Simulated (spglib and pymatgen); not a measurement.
Space group I4/m (No. 87); a = b = 7.6442 Å, c = 10.9781 Å, α = β = γ = 90.00°

```
atom  site  symmetry       x       y       z
----  ----  --------  ------  ------  ------
Rb      4d      -4..  0.0000  0.5000  0.2500
Te      2a     4/m..  0.0000  0.0000  0.0000
Br      8h       m..  0.2732  0.2265  0.0000
Br      4e       4..  0.0000  0.0000  0.2476
```

Question: What layers does a cut along (001) meet, and what is the surface unit cell?

Answer: Surface mesh 7.644 Å × 7.644 Å, angle 90.0°, area 58.43 Å². The stacking repeats (up to a lateral shift) every 5.489 Å. Layers (atoms within 0.1 Å grouped), per mesh:

```
layer  height (Å)    atoms  formal charge  gap to next (Å)
-----  ----------  -------  -------------  ---------------
1            0.03  Br2 Rb2              0             2.74
2            2.77   Br4 Te              0             2.74
```

With formal charges Rb +1, Te +4, Br -1: every layer is neutral, Tasker type I (non-polar).

The structure is the DFT-relaxed one (GGA, GGA+U or r2SCAN) of Materials Project entry mp-570324. Worked out with spglib and pymatgen to 0.01 Å.
